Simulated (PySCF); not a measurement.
Members of the series CXY, Y = chloro; each row names its spin state. All species are isolated molecules in the gas phase. One relaxed conformer stands for each flexible species; it need not be the lowest. Strings in code marks are SMILES.

These are PBE-D3(BJ)/def2-TZVP // PBE0-D3(BJ)/def2-TZVP (PySCF) values and carry that method's errors. 

| species | highest occupied spin orbital (eV) | dipole moment (D) |
|---|---|---|
| X = chloro, multiplicity 3 (`Cl[C]Cl` (excited triplet)) | -4.63 | 0.49 |
| X = silyl, multiplicity 3 (`[C](Cl)[SiH3]` (lower triplet)) | -5.10 | 0.48 |
| X = boryl, multiplicity 1 (`B[C]Cl` (lower singlet)) | – | 1.79 |
| X = boryl, multiplicity 3 (`B[C]Cl` (excited triplet)) | -5.62 | – |
| X = ethynyl, multiplicity 3 (`C#C[C]Cl` (triplet; the order of the spin states depends on the level)) | -4.96 | 0.68 |
| X = vinyl, multiplicity 3 (`C=C[C]Cl` (triplet; the order of the spin states depends on the level; C–C–C–Cl torsion 0°)) | -4.74 | – |
| X = AlH2, multiplicity 3 (`[AlH2][C]Cl` (lower triplet)) | -5.19 | – |
| X = H, multiplicity 3 (`[CH]Cl` (triplet; the order of the spin states depends on the level)) | -4.93 | 0.76 |
